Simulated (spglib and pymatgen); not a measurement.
Simulated powder pattern, Cu Kα, λ = 1.54184 Å (kinematic, ideal powder, no thermal factors, no anomalous dispersion; the 14 strongest lines at most, above 1 %, up to 2θ = 90°):

| 2θ (°) | I/Imax (%) |
|---|---|
| 20.47 | 6.4 |
| 30.23 | 9.5 |
| 35.85 | 4.5 |
| 41.64 | 25 |
| 44.87 | 27 |
| 47.58 | 100 |
| 49.79 | 1.2 |
| 58.72 | 1.9 |
| 60.98 | 3.2 |
| 62.87 | 14 |
| 75.99 | 15 |
| 84.72 | 16 |

Task: To which candidate does the pattern belong?
(A) TiAl3, Pm-3m (No. 221), a = b = c = 3.9557 Å, α = β = γ = 90.00°
(B) LiAl3, I4/mmm (No. 139), a = b = 4.0033 Å, c = 7.9702 Å, α = β = γ = 90.00°
(C) AlNi3, P6₃/mmc (No. 194), a = b = 5.0091 Å, c = 4.0403 Å, α = β = 90.00°, γ = 120.00°
(D) Ni7Ge4, Imm2 (No. 44), a = 3.9680 Å, b = 10.0019 Å, c = 6.8372 Å, α = β = γ = 90.00°

Result: C, AlNi3, P6₃/mmc (No. 194), a = b = 5.0091 Å, c = 4.0403 Å, α = β = 90.00°, γ = 120.00°

Other candidates: TiAl3, DFT-relaxed, Materials Project mp-998981; Ni7Ge4, DFT-relaxed, Materials Project mp-1219825; LiAl3, DFT-relaxed, Materials Project mp-975906.

Coordinates from mp-1183232 of the Materials Project (computed, not measured). By spglib and pymatgen, symprec 0.01 Å.
